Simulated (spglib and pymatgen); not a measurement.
Film: GdBi, Fm-3m (No. 225), a = b = c = 6.3883 Å, α = β = γ = 90.00°.

Substrate: AlN, P6₃mc (No. 186), a = b = 3.1286 Å, c = 5.0170 Å, α = β = 90.00°, γ = 120.00°; face (001).

Q: How well do low-index faces of GdBi match AlN (001)? Give a small common cell within about 3 % in length and 1 % in angle.

A: This is not unique; one that fits is lattice matching after Zur and McGill, cells up to 250 Å², about 3 % in length and 1 % in angle, strain as put on the film; geometry alone, chemistry at the interface ignored.

```tsv
film face	film meshes	substrate meshes	area (Å²)	side 1 (Å)	side 2 (Å)	angle (°)	strain 1 (%)	strain 2 (%)
(001)	5	12	101.7	6.26	16.55	79.1	-2.1	+1.6
(110)	6	20	169.5	10.84	15.64	90.0	-2.1	-0.0
(111)	9	19	161.1	13.64	13.64	60.0	+0.6	+0.6
(211)	none	–	–	–	–	–	–	–
```

AlN: Coordinates from mp-661 of the Materials Project (computed, not measured).

The structure is the DFT-relaxed one (GGA, GGA+U or r2SCAN) of Materials Project entry mp-614481. (spglib and pymatgen; tolerance 0.01 Å.)
